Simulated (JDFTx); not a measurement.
An input for JDFTx (a modified build) (YGe(001), CANDLE, water, 1 M KCl; bohr, hartree) and the course of its log:

```
lattice \
  8.0928655123 -4.0464327561 0.0000000000 \
  0.0000000000 10.1330894255 0.0000000000 \
  0.0000000000 0.0000000000 41.3850021293
coords-type Lattice
ion Ge 0.5639450355 0.1278900711 -0.1396019352 0
ion Ge 0.4156200000 0.8312400000 -0.0451438360 0
ion Ge 0.5843800000 0.1687600000 0.0451438360 0
ion Ge 0.4360549645 0.8721099289 0.1396019352 0
ion Y 0.8643705901 0.7287411802 -0.1352512157 0
ion Y 0.1386100000 0.2772200000 -0.0451438360 0
ion Y 0.8613900000 0.7227800000 0.0451438360 0
ion Y 0.1356294099 0.2712588198 0.1352512157 0
ion-species pseudo/ge_pbe_v1.4.upf
ion-species pseudo/y_pbe_v1.4.upf
elec-cutoff 20 100
elec-ex-corr gga-PBE
coulomb-interaction Slab 001
coulomb-truncation-embed 0 0 0
kpoint-folding 6 6 1
elec-smearing Fermi 0.01
elec-n-bands 66
target-mu -0.074969
electronic-scf nIterations 100 energyDiffThreshold 1e-07
fluid LinearPCM
pcm-variant CANDLE
fluid-solvent H2O
fluid-cation K+ 1
fluid-anion Cl- 1
fluid-minimize nIterations 400 knormThreshold 1e-12
wavefunction read f0.wfns
elec-initial-eigenvals f0.eigenvals
elec-initial-fillings read f0.fillings
fluid-initial-state f0.fluidState
dump-name f0_u0.$VAR
dump End State Ecomponents EigStats BandEigs Forces ElecDensity IonicPositions Fillings Kpoints Dtot FluidDebug BoundCharge FluidDensity
```

```
[one cycle in 5 is shown, and the last three; fluid-solver lines are left out]
	FillingsUpdate:  mu: -0.074969000  nElectrons: 102.393907
SCF: Cycle:  0   G: -523.931662232467943   dG: +3.122e-01   |Residual|: 7.335e-02   |deigs|: 5.253e-06
	FillingsUpdate:  mu: -0.074969000  nElectrons: 102.475681
SCF: Cycle:  5   G: -523.904234970949574   dG: -1.256e+00   |Residual|: 7.581e-02   |deigs|: 1.850e-02
	FillingsUpdate:  mu: -0.074969000  nElectrons: 102.086227
SCF: Cycle: 10   G: -524.012887723512108   dG: -1.824e-02   |Residual|: 6.674e-02   |deigs|: 6.901e-04
	FillingsUpdate:  mu: -0.074969000  nElectrons: 102.035300
SCF: Cycle: 15   G: -524.024689464065432   dG: +6.689e-02   |Residual|: 6.463e-02   |deigs|: 1.916e-03
	FillingsUpdate:  mu: -0.074969000  nElectrons: 101.569678
SCF: Cycle: 20   G: -524.146859200303425   dG: +5.498e-02   |Residual|: 4.687e-02   |deigs|: 4.630e-03
	FillingsUpdate:  mu: -0.074969000  nElectrons: 102.314411
SCF: Cycle: 25   G: -523.925623819839302   dG: -1.108e+00   |Residual|: 7.466e-02   |deigs|: 1.838e-02
	FillingsUpdate:  mu: -0.074969000  nElectrons: 102.274349
SCF: Cycle: 30   G: -523.944824768166200   dG: -9.040e-02   |Residual|: 7.405e-02   |deigs|: 2.150e-03
	FillingsUpdate:  mu: -0.074969000  nElectrons: 103.535356
SCF: Cycle: 35   G: -523.540422859189107   dG: +3.987e-01   |Residual|: 1.046e-01   |deigs|: 9.005e-03
	FillingsUpdate:  mu: -0.074969000  nElectrons: 102.614158
SCF: Cycle: 40   G: -523.820959366673605   dG: -1.303e-01   |Residual|: 8.585e-02   |deigs|: 2.558e-03
	FillingsUpdate:  mu: -0.074969000  nElectrons: 102.214362
SCF: Cycle: 45   G: -523.971883153814247   dG: -6.009e-02   |Residual|: 7.088e-02   |deigs|: 2.444e-03
	FillingsUpdate:  mu: -0.074969000  nElectrons: 102.327963
SCF: Cycle: 50   G: -523.970985344923633   dG: +5.055e-02   |Residual|: 7.011e-02   |deigs|: 1.631e-03
	FillingsUpdate:  mu: -0.074969000  nElectrons: 103.373020
SCF: Cycle: 55   G: -523.375140318913054   dG: +4.642e-01   |Residual|: 1.176e-01   |deigs|: 7.819e-03
	FillingsUpdate:  mu: -0.074969000  nElectrons: 103.144937
SCF: Cycle: 60   G: -523.703731729653441   dG: +4.180e-01   |Residual|: 9.277e-02   |deigs|: 1.128e-02
	FillingsUpdate:  mu: -0.074969000  nElectrons: 102.006151
SCF: Cycle: 65   G: -523.985891983273063   dG: +3.026e-02   |Residual|: 7.060e-02   |deigs|: 8.533e-04
	FillingsUpdate:  mu: -0.074969000  nElectrons: 103.794699
SCF: Cycle: 70   G: -523.397795482391530   dG: +5.551e-01   |Residual|: 1.111e-01   |deigs|: 1.080e-02
	FillingsUpdate:  mu: -0.074969000  nElectrons: 102.475129
SCF: Cycle: 75   G: -523.940021969292843   dG: +1.957e-01   |Residual|: 7.332e-02   |deigs|: 6.804e-03
	FillingsUpdate:  mu: -0.074969000  nElectrons: 102.665662
SCF: Cycle: 80   G: -523.773469038230701   dG: +2.309e-01   |Residual|: 9.023e-02   |deigs|: 5.376e-03
	FillingsUpdate:  mu: -0.074969000  nElectrons: 102.739847
SCF: Cycle: 85   G: -523.732737008079539   dG: -2.803e-01   |Residual|: 9.383e-02   |deigs|: 5.017e-03
	FillingsUpdate:  mu: -0.074969000  nElectrons: 101.533147
SCF: Cycle: 90   G: -524.146373398917035   dG: -3.422e-01   |Residual|: 4.849e-02   |deigs|: 1.040e-02
	FillingsUpdate:  mu: -0.074969000  nElectrons: 101.757950
SCF: Cycle: 95   G: -524.088268217403765   dG: -7.441e-02   |Residual|: 5.741e-02   |deigs|: 3.206e-03
	FillingsUpdate:  mu: -0.074969000  nElectrons: 102.868811
SCF: Cycle: 97   G: -523.679203061438557   dG: +3.485e-01   |Residual|: 9.751e-02   |deigs|: 7.832e-03
	FillingsUpdate:  mu: -0.074969000  nElectrons: 102.847760
SCF: Cycle: 98   G: -523.710421902948156   dG: -3.122e-02   |Residual|: 9.493e-02   |deigs|: 9.376e-04
	FillingsUpdate:  mu: -0.074969000  nElectrons: 104.380501
SCF: Cycle: 99   G: -522.504534927015470   dG: +1.206e+00   |Residual|: 1.606e-01   |deigs|: 1.738e-02
SCF: None of the convergence criteria satisfied after 100 iterations.
IonicMinimize: Iter:   0  G: -522.504534927015470  |grad|_K:  0.000e+00
IonicMinimize: Converged (|grad|_K<1.000000e-04).
```

This run gave no converged result. The electronic loop ended without meeting its threshold, so the last energy, electron count and forces aren't results.
